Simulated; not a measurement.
System: SiF, net charge 1, singlet state. 
Coordinates optimised at B3LYP-D3(BJ)/def2-TZVP:
```
Si
F 1 1.5423
```
Charge +1, spin multiplicity 1.

Basis-set convergence of Hartree-Fock and CCSD(T) correlation energies (hartree) with the program. Valence correlation only, unless marked. No spin-orbit coupling. Non-relativistic.

| basis | functions | E(HF) | E(corr, CCSD(T)) |
|---|---|---|---|
| def2-SVP | 32 | -387.92173 | -0.26607 |
| def2-TZVPP | 73 | -388.16163 | -0.34010 |
| def2-QZVPP | 127 | -388.17531 | -0.36752 |

Extrapolating the two largest sets (X = 3 and 4) as X^-3: E(corr) = (64·(-0.36752) - 27·(-0.34010))/37 = -0.3875 Eh, an estimate of the basis-set limit. The largest set recovers 94.8 % of it, the smallest 68.7 %.
